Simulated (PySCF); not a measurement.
Gas-phase reaction: 5 H₂SiO = SiO(OH)₂ + 4 SiH + 2 H₂O

Method: PySCF energies plus ideal-gas RRHO corrections (1 bar). † marks an energy on the PBE0/def2-TZVP geometry and frequencies; other levels use their own. Open shells (unrestricted): SiH (multiplicity 2); the rest are closed-shell singlets. Spin-orbit splitting is ignored; it lowers the true energy and changes the entropy of SiH. H₂SiO, SiO(OH)₂: computed as isolated molecules; such fragments, hydroxides, amides, oligomers or adducts are transient or little studied in the gas.

HF/def2-TZVP† gives ΔH°(298 K) = 431 kJ.

Question: What do PBE/def2-SVP, PBE0/def2-SVP†, ωB97M-V/def2-TZVP† give?

Answer: PBE/def2-SVP: 710 kJ; PBE0/def2-SVP†: 609 kJ; ωB97M-V/def2-TZVP†: 706 kJ. For scale, ΔH°(298 K) is 431 kJ at this level, 706 kJ at ωB97M-V/def2-TZVP†, and runs from 420 to 1740 kJ over the 20 levels computed.
